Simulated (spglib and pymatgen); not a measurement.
Space group Fm-3m (No. 225); a = b = c = 9.332 Å, α = β = γ = 90.00°

```
atom  site  symmetry       x       y       z
----  ----  --------  ------  ------  ------
Cs      8c      -43m  0.2500  0.2500  0.2500
Tl      4a      m-3m  0.0000  0.0000  0.0000
Ga      4b      m-3m  0.5000  0.5000  0.5000
F      24e      4m.m  0.0000  0.0000  0.2920
```

Question: List the strongest reflections for neutron radiation (λ = 1.5401 Å).

Answer: Simulated powder pattern, neutron, λ = 1.5401 Å (kinematic, ideal powder, no thermal factors, coherent scattering alone; the 30 strongest lines at most, above 1 %, up to 2θ = 90°):

```json
[
 {"2θ (°)": "16.44", "I/Imax (%)": "12", "hkl": "(111)"},
 {"2θ (°)": "19.00", "I/Imax (%)": "41", "hkl": "(200)"},
 {"2θ (°)": "27.00", "I/Imax (%)": "45", "hkl": "(220)"},
 {"2θ (°)": "31.77", "I/Imax (%)": "2.5", "hkl": "(311)"},
 {"2θ (°)": "33.22", "I/Imax (%)": "33", "hkl": "(222)"},
 {"2θ (°)": "38.55", "I/Imax (%)": "100", "hkl": "(400)"},
 {"2θ (°)": "42.16", "I/Imax (%)": "24", "hkl": "(331)"},
 {"2θ (°)": "43.31", "I/Imax (%)": "16", "hkl": "(420)"},
 {"2θ (°)": "47.69", "I/Imax (%)": "15", "hkl": "(422)"},
 {"2θ (°)": "50.78", "I/Imax (%)": "37", "hkl": "(511)+(333)"},
 {"2θ (°)": "55.66", "I/Imax (%)": "86", "hkl": "(440)"},
 {"2θ (°)": "58.45", "I/Imax (%)": "2.5", "hkl": "(531)"},
 {"2θ (°)": "59.36", "I/Imax (%)": "15", "hkl": "(600)+(442)"},
 {"2θ (°)": "62.92", "I/Imax (%)": "48", "hkl": "(620)"},
 {"2θ (°)": "65.52", "I/Imax (%)": "2.4", "hkl": "(533)"},
 {"2θ (°)": "66.38", "I/Imax (%)": "11", "hkl": "(622)"},
 {"2θ (°)": "69.74", "I/Imax (%)": "32", "hkl": "(444)"},
 {"2θ (°)": "72.22", "I/Imax (%)": "28", "hkl": "(551)+(711)"},
 {"2θ (°)": "73.04", "I/Imax (%)": "24", "hkl": "(640)"},
 {"2θ (°)": "76.27", "I/Imax (%)": "47", "hkl": "(642)"},
 {"2θ (°)": "78.67", "I/Imax (%)": "33", "hkl": "(731)+(553)"},
 {"2θ (°)": "82.63", "I/Imax (%)": "20", "hkl": "(800)"},
 {"2θ (°)": "84.98", "I/Imax (%)": "33", "hkl": "(733)"},
 {"2θ (°)": "85.76", "I/Imax (%)": "11", "hkl": "(644)+(820)"},
 {"2θ (°)": "88.89", "I/Imax (%)": "29", "hkl": "(660)+(822)"}
]
```

The structure is the DFT-relaxed one (GGA, GGA+U or r2SCAN) of Materials Project entry mp-989558. By spglib and pymatgen, symprec 0.01 Å.
